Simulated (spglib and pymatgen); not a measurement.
## SmRh in Pm-3m

```cif
data_RhSm
_chemical_formula_sum 'Sm1 Rh1'
_space_group_name_H-M_alt 'Pm-3m'
_space_group_IT_number 221
_space_group_name_Hall '-P 4 2 3'
_cell_length_a 3.48118
_cell_length_b 3.48118
_cell_length_c 3.48118
_cell_angle_alpha 90.000
_cell_angle_beta 90.000
_cell_angle_gamma 90.000
loop_
_atom_site_label
_atom_site_type_symbol
_atom_site_symmetry_multiplicity
_atom_site_Wyckoff_symbol
_atom_site_fract_x
_atom_site_fract_y
_atom_site_fract_z
_atom_site_occupancy
Sm1 Sm 1 b 0.50000 0.50000 0.50000 1
Rh1 Rh 1 a 0.00000 0.00000 0.00000 1
```

Task: Describe the stacking of atomic layers parallel to (111) and the surface mesh of an ideal cut.

Result: Surface mesh 4.923 Å × 4.923 Å, angle 120.0°, area 20.99 Å². The stacking repeats (up to a lateral shift) every 2.010 Å. Layers (atoms within 0.1 Å grouped), per mesh:

| layer | height (Å) | atoms | gap to next (Å) |
|---|---|---|---|
| 1 | 0.00 | Rh | 1.00 |
| 2 | 1.00 | Sm | 1.00 |

Coordinates from mp-436 of the Materials Project (computed, not measured). By spglib and pymatgen, symprec 0.01 Å.
